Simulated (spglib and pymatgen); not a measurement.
**TbAgTe2 in P-42₁m**

Space group P-42₁m (No. 113); a = b = 7.1570 Å, c = 4.6913 Å, α = β = γ = 90.00°

| atom | site | symmetry | x | y | z |
|---|---|---|---|---|---|
| Tb | 2c | 2.mm | 0.0000 | 0.5000 | 0.2009 |
| Ag | 2a | -4.. | 0.0000 | 0.0000 | 0.0000 |
| Te | 4e | ..m | 0.2980 | 0.2020 | 0.2839 |

What layers does a cut along (101) meet, and what is the surface unit cell?

Surface mesh 7.157 Å × 8.557 Å, angle 90.0°, area 61.25 Å². The stacking repeats (up to a lateral shift) every 3.923 Å. Layers (atoms within 0.1 Å grouped), per mesh:

```csv
layer,height (Å),atoms,gap to next (Å)
1,0.00,Te,0.29
2,0.29,Te Ag,0.82
3,1.11,Tb,0.39
4,1.49,Tb,0.82
5,2.31,Ag Te,0.29
6,2.60,Te,1.32
```

Structure: Materials Project mp-3551, relaxed with DFT. (spglib and pymatgen; tolerance 0.01 Å.)
